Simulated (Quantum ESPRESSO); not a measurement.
# Energy and gap at +3 % biaxial strain: 1T-HgClI, 1 layer

How the rows were computed: Quantum ESPRESSO 7.5 driven by ASE, PBE, GBRV ultrasoft, ESM (bc1); atomic heights clamped; cell area 15.323 Å² at zero strain.

| strain (%) | energy (meV a cell) | gap on the mesh (eV) |
| --- | --- | --- |
| −3 | 56.66 | 1.579 |
| −1.5 | 15.26 | 1.583 |
| 0 | 0.00 | 1.550 |
| +1.5 | 7.43 | 1.511 |

**Question.** What are energy and gap at +3 %, and how stiff is the sheet?

**Fit.** About zero, E'' = (15.26 + 7.43 − 2 × 0.00)/1.5² = 10.08 meV per %² and E' = (7.43 − 15.26)/3 = −2.61 meV per %. With E = A K ε², where K = (C11 + C22)/2 + C12 (C11 + C12 for a hexagonal sheet), K = 10.08 × 10/(2 × 15.323) × 16.02 = 53 N/m. The parabola gives E(+3 %) = 0.00 + 3 × (−2.61) + 4.5 × 10.08 = 37.5 meV. Continuing the last slope, the gap is 2 × 1.511 − 1.550 = 1.472 eV.

**Check.** E = 34.7 meV and the gap 1.468 eV. The parabola misses by +2.9 meV, too high, since bonds soften under tension. The gap's line misses by +0.004 eV.

**Limits.** Clamped heights stiffen sheets with several planes. Semilocal gap, no spin-orbit coupling.

Run time: 7.1 min on 2 MPI ranks of Intel Xeon 6975P-C (Granite Rapids), shared host (Quantum ESPRESSO, whole script of 5 runs, PBE, HgICl, k-mesh 12×12×1, cutoff 40 Ry).
